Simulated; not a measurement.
Checking a run of the program on a (001) slab of Sr3Mg (parent structure as set up here; 8 atoms in the cell). The aim is a self-consistent single point with DFT, PBE, plane waves, default PAW files.

Cell that was meant: a = 5.4002 Å, b = 5.4002 Å, c = 22.1004 Å, α = 90.00°, β = 90.00°, γ = 90.00°.

Part of the input:

Input for the program:
```yaml
  axis: 3
  dipole_correction: true
scf:
  occupations: { method: fixed }
output:
  forces: true
  eigenvalues: true
```

Output (repeated stretches shortened):

```
WARN dft: RAYON_NUM_THREADS=1 ignored (pool sized by the plan → 1); use --threads N
Pseudopotentials: kind: paw
   [... lines left out ...]
Bands: 48, of which v1, the nominal top of the filled ones, is band 40 counted from 1 (39 counted from 0)
Symmetry: 8 space group operations
Space group: P4mm (ITA 99), of the structure as read, at distance tolerance 8.6e-5 Å
k-points: 10 of 36
Initial density: superposition of atomic densities (neutral atoms: chi_scale 0, normalization atom), corrected by the library's trained network
Initial wavefunctions: pseudopotential atomic-orbital guess
Eigensolver: davidson
Functional: x = pbe(κ = 0.804, μ = 0.2195149727645171), c = pbe(β = 0.06672455060314922)
SCF iter   1: F=—  HF=-25110.867126 eV  |F-HF|=—  |Δ(HF+E_count)|=         —  Δρ=2.46e-3  dr2=1.03e0  ethr=1.77e-3  p=0.005 e·Å  D=1.30e-3 V/Å  ΔV_dip=-0.03 eV  dr2_dipole=1.67e-1  V_vac-E_F(+/−)=2.15/2.18 eV  ⟨swp⟩=9.8  Hψ=2227  notcnv=0  defer=54
all-band conjugate gradients solve this SCF's bands
efield: sawtooth ramp at fractional position 0.9500 (placed from the atoms, in the widest stretch of the axis that holds none …
   [... lines left out ...]
WARN: the bands overlap at the fill by count (40 filled at each k-point of a channel) …
SCF 1 converged in 14 iterations: F = -25110.830013 eV  dr2 = 3.10e-8
Stability not checked (another_mixer)
Free energy (F): -25110.830013 eV
Internal energy: -25110.830013 eV  (E = F + TS)
E sigma→0 (E₀):  -25110.830013 eV
Fermi energy:    2.171129 eV
Dipole field:    D = -0.006789 V/Å  (p = -0.024181 e·Å, saw-weighted, corrected)
Work function:   Φ+ = 2.5062 eV   Φ− = 2.3561 eV
Levels:          The Fermi level and band energies are counted from a zero that moves with the ramp; work functions are not
   [... lines left out ...]
  atom   3  Sr     0.00000000     0.00000000    -0.22705790
  atom   4  Sr     0.00000000     0.00000000    -0.02172432
  atom   5  Sr    -0.00000000     0.00000000     0.80970151
  atom   6  Sr     0.00000000     0.00000000    -0.02172432
  atom   7  Mg    -0.00000000     0.00000000    -0.04393517
  atom   8  Mg     0.00000000     0.00000000    -0.39267753
```

Problem. Is anything amiss in this input, and did it matter?

Solution. The run is not sound. The fault is fixed (insulator-type) occupations in a metal. Fixed occupations assume a gap. Where bands overlap, the filling has to be decided k-point by k-point from a Fermi level. To fix it, use a smearing (or tetrahedra) with enough empty bands. The run converged in 14 iterations without an error; against the sound input the free energy goes up by 6.9 meV/atom and the largest force hardly changes (0.816 to 0.810 eV/Å). The full log also holds (shortened here): “WARN: iter 1: σ=0 fill of 40 bands saw a band overlap (occupied 2.2867 eV > unoccupied 1.8392 eV) — on an unconverged iterate often a transient of an (band_overlap_at_count)”.

An input that runs soundly differs in these lines (not the only fix; some lines may just follow from the change or write a value another way):
```diff
-  occupations: { method: fixed }
+  occupations: { method: cold, width: 0.0147 Ry }
```

With that input, the run converged in 9 iterations: free energy E − TS (on the zero of these files) -25110.8852 eV; Fermi level (on the code's own zero) 1.81 eV; largest force (vector length) 0.816 eV/Å (DFT, PBE, plane waves, default PAW files).

On the sound input: the starting cell was generated: these elements placed on a structure prototype, without a prior relaxation; it need not be a known phase or ordering of this composition. The slab is cut from that crystal, and its faces are unrelaxed.
